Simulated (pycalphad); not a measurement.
Source of the numbers: pycalphad with the COST 507 light-alloy database (1999); pressure 1 atm. The data set is of 1999 and partly superseded. Diffusion is slow at the low end, where real alloys seldom reach equilibrium.

Task: How does the equilibrium phase assembly of Fe-19.85Ti (at.%) change on cooling from 1877 °C to 227 °C?

Result: 
| T (°C) | phases above | phases below |
|---|---|---|
| 1358.3 | liquid | LAVES_C14 + liquid |
| 1291.2 | LAVES_C14 + liquid | bcc + LAVES_C14 |
Changes were sought between steps of 75 K, so a narrower field can be missed.

Database names, with the compositions (at.%) that they take in these runs: LAVES_C14: Fe 67-73 Ti 27-33.
